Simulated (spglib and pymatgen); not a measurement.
**TiCdO3: one structure**

```cif
data_Cd4O12Ti4
_chemical_formula_sum 'Ti4 Cd4 O12'
_space_group_name_H-M_alt 'Pmc21'
_space_group_IT_number 26
_space_group_name_Hall 'P 2c -2'
_cell_length_a 7.69216
_cell_length_b 5.40075
_cell_length_c 5.52301
_cell_angle_alpha 90.000
_cell_angle_beta 90.000
_cell_angle_gamma 90.000
loop_
_atom_site_label
_atom_site_type_symbol
_atom_site_symmetry_multiplicity
_atom_site_Wyckoff_symbol
_atom_site_fract_x
_atom_site_fract_y
_atom_site_fract_z
_atom_site_occupancy
Ti1 Ti 4 c 0.25075 0.24343 0.16841 1
Cd1 Cd 2 b 0.50000 0.73900 0.19460 1
Cd2 Cd 2 a 0.00000 0.24974 0.61670 1
O1 O 4 c 0.20476 0.04985 0.84138 1
O2 O 4 c 0.29751 0.44458 0.43941 1
O3 O 2 b 0.50000 0.16199 0.11098 1
O4 O 2 a 0.00000 0.33674 0.16941 1
```

### Question
With the formal charges Ti +4, Cd +2, O -2, give the electrostatic site potentials and the Ewald energy per formula unit.

### Answer
Ewald energy -182.46 eV per TiCdO3 (-17605 kJ/mol). Potentials: Ti (4c) -44.22 V, Cd (2b) -21.97 V, Cd (2a) -21.63 V, O (4c at 0.205, 0.050, 0.841) 24.14 V, O (4c at 0.298, 0.445, 0.439) 23.91 V, O (2b) 24.16 V, O (2a) 24.17 V (zero of potential: the cell average). This is the point-charge term alone, without repulsion, polarisation or covalency.

Structure: Materials Project mp-20940, relaxed with DFT. Analysis: spglib and pymatgen, 0.01 Å.
